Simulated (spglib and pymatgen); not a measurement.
An unreduced description of a crystal follows.

```cif
data_Cu4Mg2Tm4
_chemical_formula_sum 'Cu4 Mg2 Tm4'
_space_group_name_H-M_alt 'P 1'
_space_group_IT_number 1
_cell_length_a 8.34225
_cell_length_b 11.22973
_cell_length_c 10.63145
_cell_angle_alpha 90.000
_cell_angle_beta 129.584
_cell_angle_gamma 137.977
loop_
_space_group_symop_operation_xyz
  'x, y, z'
loop_
_atom_site_label
_atom_site_type_symbol
_atom_site_fract_x
_atom_site_fract_y
_atom_site_fract_z
_atom_site_occupancy
Cu1 Cu 0.70928 0.08599 0.23783 1
Cu2 Cu 0.95332 0.33003 0.98187 1
Cu3 Cu 0.70928 0.08599 0.48187 1
Cu4 Cu 0.46524 0.84195 0.73783 1
Mg1 Mg 0.20928 0.58599 0.85985 1
Mg2 Mg 0.20928 0.58599 0.35985 1
Tm1 Tm 0.70928 0.58599 0.19037 1
Tm2 Tm 0.37032 0.24703 0.69037 1
Tm3 Tm 0.70928 0.58599 0.52933 1
Tm4 Tm 0.04824 0.92495 0.02933 1
```

Question: Reduce this cell to its standard setting and name the space group.

Answer: Tetragonal, point group 4/mmm, Pearson symbol tP10; the primitive cell holds 10 atoms. Sites, in one of the equivalent choices of origin:

Space group P4/mbm (No. 127); a = b = 7.5176 Å, c = 3.6165 Å, α = β = γ = 90.00°

```json
[
 {"atom": "Tm", "site": "4h", "symmetry": "m.2m", "x": "0.3305", "y": "0.1695", "z": "0.5000"},
 {"atom": "Mg", "site": "2a", "symmetry": "4/m..", "x": "0.0000", "y": "0.0000", "z": "0.0000"},
 {"atom": "Cu", "site": "4g", "symmetry": "m.2m", "x": "0.1220", "y": "0.3780", "z": "0.0000"}
]
```

The structure is the DFT-relaxed one (GGA, GGA+U or r2SCAN) of Materials Project entry mp-1205970. By spglib and pymatgen, symprec 0.01 Å.
